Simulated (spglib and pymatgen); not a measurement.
Y2CdGe2 in P4/mbm

Space group P4/mbm (No. 127); a = b = 7.311 Å, c = 4.188 Å, α = β = γ = 90.00°

```json
[
 {"atom": "Y", "site": "4h", "symmetry": "m.2m", "x": "0.1789", "y": "0.3211", "z": "0.5000"},
 {"atom": "Cd", "site": "2a", "symmetry": "4/m..", "x": "0.0000", "y": "0.0000", "z": "0.0000"},
 {"atom": "Ge", "site": "4g", "symmetry": "m.2m", "x": "0.3790", "y": "0.1210", "z": "0.0000"}
]
```

Question: How many optical modes are there at Γ, of which symmetry, and which show in IR and Raman spectra?

Answer: Point group 4/mmm, 10 atoms in the primitive cell, 30 modes. Γ = 2A1g + 2A2g + 2B1g + 2B2g + 2Eg + A1u + 3A2u + 2B1u + 6Eu. Acoustic: A2u + Eu. IR active: 2A2u + 5Eu. Raman active: 2A1g + 2B1g + 2B2g + 2Eg. Silent: 2A2g + A1u + 2B1u. (Labels as in phonopy's character tables, standard setting.)

Question: Can this crystal be polar, piezoelectric or chiral, and how many independent tensor components has it?

Answer: 
```
Property                                                                                Value
------------------------  -------------------------------------------------------------------
Point group                                                                             4/mmm
Centre of inversion                                                                       yes
Chiral (Sohncke) group                                                                     no
Spontaneous polarisation                                                            forbidden
Dielectric tensor                                       2 independent; non-zero ε11, ε22, ε33
Piezoelectric tensor                                                                 all zero
Elastic tensor            6 independent; non-zero C11, C12, C13, C22, C23, C33, C44, C55, C66
```

(Cartesian frame: a along x, b in the xy plane; Voigt indices.)

Coordinates from mp-1079785 of the Materials Project (computed, not measured). Analysis: spglib and pymatgen, 0.01 Å.
